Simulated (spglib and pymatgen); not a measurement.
Space group R-3c, hexagonal axes (No. 167); a = 4.9589 Å, b = 4.9589 Å, c = 13.7148 Å, α = 90.00°, β = 90.00°, γ = 120.00°

```
atom  site  symmetry       x       y       z
----  ----  --------  ------  ------  ------
Ir      6b       -3.  0.0000  0.0000  0.0000
F      18e        .2  0.3291  0.3291  0.2500
```

### Question
Do the factor-group analysis of the Γ-point phonons.

### Answer
Point group -3m, 8 atoms in the primitive cell, 24 modes. Γ = A1g + 2A2g + 3Eg + 2A1u + 3A2u + 5Eu. Acoustic: A2u + Eu. IR active: 2A2u + 4Eu. Raman active: A1g + 3Eg. Silent: 2A2g + 2A1u. (Labels as in phonopy's character tables, standard setting.)

The structure is the DFT-relaxed one (GGA, GGA+U or r2SCAN) of Materials Project entry mp-2437. (spglib and pymatgen; tolerance 0.01 Å.)
